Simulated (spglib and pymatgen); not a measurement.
```
TmCoGe
1.0
    6.77050     0.00000     0.00000
    0.00000     4.17911     0.00000
    0.00000     0.00000     7.04787
Tm Co Ge
4 4 4
Direct
  0.51231   0.25000   0.69838
  0.48769   0.75000   0.30162
  0.98769   0.75000   0.19838
  0.01231   0.25000   0.80162
  0.34574   0.25000   0.06394
  0.65426   0.75000   0.93606
  0.15426   0.75000   0.56394
  0.84574   0.25000   0.43606
  0.70427   0.25000   0.10245
  0.29573   0.75000   0.89755
  0.79573   0.75000   0.60245
  0.20427   0.25000   0.39755
```

Q: Compute the reciprocal basis b1, b2, b3 (a_i·b_j = 2π δ_ij).

A: rows in 1/Å:
```
0.9280  0.0000  0.0000
0.0000  1.5035  0.0000
0.0000  0.0000  0.8915
```

Zone volume 1.244 Å⁻³.

Q: How many irreducible k-points remain of a Γ-centred 7×11×6 mesh, with time reversal?

A: 96 of 462.

Coordinates from mp-1101079 of the Materials Project (computed, not measured). Analysis: spglib and pymatgen, 0.01 Å.
